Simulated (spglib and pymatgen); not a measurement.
Space group P4/nmm, origin choice 1 (No. 129); a = 5.747 Å, b = 5.747 Å, c = 8.363 Å, α = 90.00°, β = 90.00°, γ = 90.00°

```
atom  site  symmetry       x       y       z
----  ----  --------  ------  ------  ------
K       2a      -4m2  0.0000  0.0000  0.0000
Na      2c       4mm  0.0000  0.5000  0.2413
Sm      2b      -4m2  0.5000  0.5000  0.5000
Nb      2c       4mm  0.5000  0.0000  0.2594
O       2c       4mm  0.5000  0.0000  0.0354
O       8j       ..m  0.2681  0.2319  0.3326
```

Task: Expand the sites to the full conventional cell.

Result: 18 atoms, in fractional coordinates:

```tsv
atom	x	y	z
K	0.0000	0.0000	0.0000
K	0.5000	0.5000	0.0000
Na	0.0000	0.5000	0.2413
Na	0.5000	0.0000	0.7587
Sm	0.0000	0.0000	0.5000
Sm	0.5000	0.5000	0.5000
Nb	0.0000	0.5000	0.7406
Nb	0.5000	0.0000	0.2594
O	0.0000	0.5000	0.9646
O	0.5000	0.0000	0.0354
O	0.2319	0.2681	0.6674
O	0.2319	0.7319	0.6674
O	0.2681	0.2319	0.3326
O	0.2681	0.7681	0.3326
O	0.7319	0.2319	0.3326
O	0.7319	0.7681	0.3326
O	0.7681	0.2681	0.6674
O	0.7681	0.7319	0.6674
```

Coordinates from mp-556438 of the Materials Project (computed, not measured). (spglib and pymatgen; tolerance 0.01 Å.)
